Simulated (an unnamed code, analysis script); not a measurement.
# Fixed-spin-moment curve of YCo4B, part 3 of 3

Wanted: E(M), the field that holds each moment, and the spin susceptibility of YCo4B.

unnamed code; PBE, PAW set soft_2.

So far. Step 9 (Total moment fixed at 12 μB): The energy is 351 meV from the state without spin, and the largest site carries 1.90 μB.

## (10) No field, tight threshold

Level of this step: unnamed-code DFT, collinear, uniform magnetic field on the spins; PBE, PAW default (unnamed code).

A field gives a second route to the same curve. A thousand tesla shift each spin by 58 meV, and the threshold is tightened so that small induced moments are resolved.

File input.yaml:

```yaml
crystal:
  lattice:
    - [5.02, 0.0, 0.0]
    - [-2.51, 4.347447527, 0.0]
    - [0.0, 0.0, 6.893]
  atoms:
    - { symbol: "Y", position: [0.0, 0.0, 0.5] }
    - { symbol: "Y", position: [0.0, 0.0, 0.0] }
    - { symbol: Co, position: [0.3333333333, 0.6666666667, 0.0], spin: 1.63 }
    - { symbol: Co, position: [0.6666666667, 0.3333333333, 0.0], spin: 1.63 }
    - { symbol: Co, position: [0.5, 0.0, 0.283], spin: 0.84 }
    - { symbol: Co, position: [0.5, 0.5, 0.283], spin: 0.84 }
    - { symbol: Co, position: [0.0, 0.5, 0.283], spin: 0.84 }
    - { symbol: Co, position: [0.0, 0.5, 0.717], spin: 0.84 }
    - { symbol: Co, position: [0.5, 0.5, 0.717], spin: 0.84 }
    - { symbol: Co, position: [0.5, 0.0, 0.717], spin: 0.84 }
    - { symbol: B, position: [0.3333333333, 0.6666666667, 0.5] }
    - { symbol: B, position: [0.6666666667, 0.3333333333, 0.5] }
magnetization:
  spin_polarized: true
kpoints:
  mp_grid: { grid: [9, 9, 6] }
hamiltonian:
  xc: pbe
scf:
  occupations: { method: fermi_dirac, width: 0.05 }
  max_iter: 120
  convergence: { dr2_threshold: 1.0e-10 }
basis:
  ecutwfc: 420.0
```

On the command line:

```bash
> dft run input.yaml --threads 1 --pin off --max-ram 2560MiB --backend cpu --events-out ev --progress --plain --runs-dir out
```

Numbers of over 12 decimals in the logs are rounded to 6 here.

Log:

```text
[...]
Crystal: 12 atoms, lattice volume = 150.434 Å³
Basis set: ecut = 420 eV, 2957 PW (Γ)
Bands: 104, of which v1, the nominal top of the filled ones, is band 82 counted from 1 (81 counted from 0)
Symmetry: 24 space group operations
[...]
k-points: 48 of 486
[...]
Starting moments: Σ|m| = 8.3 μB on 8 of 12 sites
[...]
Free energy (F): -49021.980204 eV
[...]
Internal energy: -49021.854549 eV  (E = F + TS)
E sigma→0 (E₀):  -49021.917377 eV
Entropy (-TS):   -0.125655 eV (-10.471 meV/atom)
Fermi energy:    15.769737 eV
[...]
[key lines of the parts left out:]
SCF converged after 19 iterations
Magnetization: 7.4094 μB (85.7047 up, 78.2953 down)
```

Wall time 2.8 min (1 thread of Arm Neoverse V2, shared host); peak memory 1.3 GiB.

The net moment is 7.41 μB a cell.

## (11) Field of 1500 T

Edit input.yaml of step 10 so:

```diff
@@ -20,2 +20,3 @@
   spin_polarized: true
+  magnetic_field: 1500.0
 kpoints:
```

Log:

```text
[...]
Crystal: 12 atoms, lattice volume = 150.434 Å³
Basis set: ecut = 420 eV, 2957 PW (Γ)
Bands: 104, of which v1, the nominal top of the filled ones, is band 82 counted from 1 (81 counted from 0)
Symmetry: 24 space group operations
[...]
k-points: 48 of 486
[...]
Starting moments: Σ|m| = 8.3 μB on 8 of 12 sites
[...]
Free energy (F): -49022.660855 eV
[...]
Internal energy: -49022.530071 eV  (E = F + TS)
E sigma→0 (E₀):  -49022.595463 eV
Entropy (-TS):   -0.130784 eV (-10.899 meV/atom)
Fermi energy:    15.849464 eV
[...]
[key lines of the parts left out:]
SCF converged after 28 iterations
Magnetization: 8.3197 μB (86.1599 up, 77.8401 down)
```

Wall time 3 min (1 thread); peak memory 1.2 GiB.

The net moment is 8.32 μB a cell.

The other 2 runs of this kind were made alike; their results stand in the table below.

## (12) The curves

Table of energy less the state without spin by total moment:

| total moment (μB/cell) | energy less the state without spin (meV/cell) |
| --- | --- |
| 0.00 | 0 |
| 2.67 | -155 |
| 4.00 | -274 |
| 5.33 | -398 |
| 6.67 | -494 |
| 8.00 | -499 |
| 9.33 | -350 |
| 10.67 | -80.3 |
| 12.00 | 351 |

The field that holds a moment is half the difference of the two Fermi levels over μB.

Field that holds the moment against total moment:

| total moment (μB/cell) | field that holds the moment (T) |
| --- | --- |
| 2.67 | -1424 |
| 4.00 | -1620 |
| 5.33 | -1513 |
| 6.67 | -906 |
| 8.00 | 1029 |
| 9.33 | 2697 |
| 10.67 | 4398 |
| 12.00 | 6754 |

Site moments:

| total (μB) | Y no. 1 (μB) | Y no. 2 (μB) | Co no. 3 (μB) | Co no. 4 (μB) | Co no. 5 (μB) | Co no. 6 (μB) | Co no. 7 (μB) | Co no. 8 (μB) | Co no. 9 (μB) | Co no. 10 (μB) | B no. 11 (μB) | B no. 12 (μB) |
| --- | --- | --- | --- | --- | --- | --- | --- | --- | --- | --- | --- | --- |
| 2.667 | -0.0469 | -0.0586 | 1.115 | 1.115 | 0.1535 | 0.1535 | 0.1535 | 0.1535 | 0.1535 | 0.1535 | -0.0165 | -0.0165 |
| 4 | -0.0736 | -0.0825 | 1.327 | 1.327 | 0.3344 | 0.3344 | 0.3344 | 0.3344 | 0.3344 | 0.3344 | -0.0278 | -0.0278 |
| 5.333 | -0.0984 | -0.103 | 1.484 | 1.484 | 0.5276 | 0.5276 | 0.5276 | 0.5276 | 0.5276 | 0.5276 | -0.0383 | -0.0383 |
| 6.667 | -0.1165 | -0.117 | 1.595 | 1.595 | 0.7246 | 0.7246 | 0.7246 | 0.7246 | 0.7246 | 0.7246 | -0.0461 | -0.0461 |
| 8 | -0.1226 | -0.1189 | 1.676 | 1.676 | 0.9106 | 0.9106 | 0.9106 | 0.9106 | 0.9106 | 0.9106 | -0.0458 | -0.0458 |
| 9.333 | -0.1136 | -0.1067 | 1.771 | 1.771 | 1.067 | 1.067 | 1.067 | 1.067 | 1.067 | 1.067 | -0.0347 | -0.0347 |
| 10.67 | -0.1032 | -0.0947 | 1.835 | 1.835 | 1.233 | 1.233 | 1.233 | 1.233 | 1.233 | 1.233 | -0.0195 | -0.0195 |
| 12 | -0.068 | -0.0631 | 1.905 | 1.905 | 1.372 | 1.372 | 1.372 | 1.372 | 1.372 | 1.372 | -2.00e-4 | -2.00e-4 |

Total moment against field:

| field (T) | total moment (μB/cell) |
| --- | --- |
| 0 | 7.41 |
| 300 | 7.57 |
| 600 | 7.74 |
| 1500 | 8.32 |

A Landau fit E = a2 M² + a4 M⁴ + a6 M⁶ (meV, μB):

Numbers from this step:

* Landau coefficients a2, a4, a6: -20.48, 0.2320, -5.06e-4 meV/μB², meV/μB^4, meV/μB^6
* r.m.s. miss of the Landau fit: 8.859 meV

## (13) What came out

```json
{
  "state of the free run": "ferromagnetic",
  "net moment of the free run": "7.41 μB",
  "energy of the free run from the state without spin": "-517 meV a cell",
  "lowest of the fixed moments tried": "M = 8 μB, -499 meV",
  "dM/dB between 0 and 300 T": "0.536 μB a cell per 1000 T"
}
```

**Reading.** At this level the system is magnetic: the free run keeps 1.63 μB on the largest site. No other order was typed. The free run, at 7.41 μB, lies 517 meV under the state without spin and so below every fixed moment tried: the minimum falls between two of them. Among the fixed moments, E(M) falls 499 meV below the state without spin and is lowest near 8 μB on this grid. The field acts on spins alone. The 13 fixed-moment and field runs took 54 min of wall time, added up. Energies are free energies at a smearing of 0.05 eV, and with partly filled levels differences shift, at times strongly, as the smearing goes to zero.

[Logs and program files are shortened in this print: banners, set-up blocks, solver, clock and traceback lines can be left out without a mark of their own.]

[Logs are printed without paths, hosts, clocks, repeated set-up lines and the standing remarks that a program may print on its own settings, such as how far it seeks lower states.]

[Hosts, paths, dates, database ids (printed as entryN), source tags and the programs' standing remarks are cut or masked in the printed files.]
